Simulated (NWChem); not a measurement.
CH$_{4}$ClFOSi; SMILES CO[SiH](F)Cl

```xyz
9

Si     0.2832    -0.0843     0.4056
F      1.7225     0.1586    -0.2864
Cl    -0.4138    -1.9159    -0.1509
O     -0.7792     1.0254    -0.1492
C     -0.6204     2.4232    -0.1558
H      0.4864    -0.0313     1.8677
H      0.3008     2.7249    -0.6817
H     -0.5919     2.8350     0.8684
H     -1.4797     2.8665    -0.6789
```
Atoms are numbered in this order, from 1.

Program: NWChem. Coordinates come from a PBE0/def2-SVP optimisation. Level: PBE0/def2-SVP with SMD (1 M gas to 1 M solution), gas-phase geometry. Reactions with the solvent are ignored.

### Question
What does the run give for solvent water? Quantities: solvation free energy (kcal/mol); cavity-dispersion-structure term (kcal/mol); dipole in solution (D).

### Answer
```
Item                                         Value
-------------------------------------------  -----
solvation free energy (kcal/mol)              -0.6
cavity-dispersion-structure term (kcal/mol)    3.4
dipole in solution (D)                        2.88
```
